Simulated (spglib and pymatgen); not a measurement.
```cif
data_Ba8O24Sb4Yb4
_chemical_formula_sum 'Ba8 Yb4 Sb4 O24'
_space_group_name_H-M_alt 'Fm-3m'
_space_group_IT_number 225
_space_group_name_Hall '-F 4 2 3'
_cell_length_a 9.31428
_cell_length_b 9.31428
_cell_length_c 9.31428
_cell_angle_alpha 90.000
_cell_angle_beta 90.000
_cell_angle_gamma 90.000
loop_
_atom_site_label
_atom_site_type_symbol
_atom_site_symmetry_multiplicity
_atom_site_Wyckoff_symbol
_atom_site_fract_x
_atom_site_fract_y
_atom_site_fract_z
_atom_site_occupancy
Ba1 Ba 8 c 0.25000 0.25000 0.25000 1
Yb1 Yb 4 a 0.00000 0.00000 0.00000 1
Sb1 Sb 4 b 0.50000 0.50000 0.50000 1
O1 O 24 d 0.00000 0.25000 0.25000 1
```

### Question
What layers does a cut along (110) meet, and what is the surface unit cell?

### Answer
Surface mesh 6.586 Å × 9.314 Å, angle 90.0°, area 61.35 Å². The stacking repeats (up to a lateral shift) every 3.293 Å. Layers (atoms within 0.1 Å grouped), per mesh:

```tsv
layer	height (Å)	atoms	formal charge	gap to next (Å)
1	0.00	O4	-8	1.65
2	1.65	Sb Yb Ba2 O2	+8	1.65
```

With formal charges Ba +2, Yb +3, Sb +5, O -2: every repeat unit of whole layers carries a dipole, Tasker type III (polar); the ideal cut needs charge compensation.

Structure: Materials Project mp-14223, relaxed with DFT. (spglib and pymatgen; tolerance 0.01 Å.)
